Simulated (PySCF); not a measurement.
Gas-phase reaction: 2 In(CH3)3 → 2 InCH3 + 2 H2 + C4H8 (trans-2-butene)

Energies from PySCF, thermal terms from the rigid-rotor harmonic-oscillator model, ideal gas at 1 bar. † marks an energy on the PBE0/def2-TZVP geometry and frequencies; other levels use their own. CCSD(T) freezes the core. All species are closed-shell singlets. In: scalar-relativistic def2 core potential, no spin-orbit coupling. InCH3: computed as isolated molecules; such fragments, hydroxides, amides, oligomers or adducts are transient or little studied in the gas. CCSD(T) isn't extrapolated to the basis-set limit.

```tsv
level	ΔH°(298 K), kJ
CCSD(T)/def2-SVP†	117
HF/def2-TZVP†	99
PBE/def2-TZVP†	131
PBE0/def2-SVP†	[?]
PBE0/def2-TZVP	[?]
ωB97M-V/def2-TZVP†	170
ωB97X-V/def2-TZVP†	[?]
```

Task: Fill in the missing entries.

Result: 
- PBE0/def2-SVP†, ΔH°(298 K), kJ: 145
- PBE0/def2-TZVP, ΔH°(298 K), kJ: 160
- ωB97X-V/def2-TZVP†, ΔH°(298 K), kJ: 186
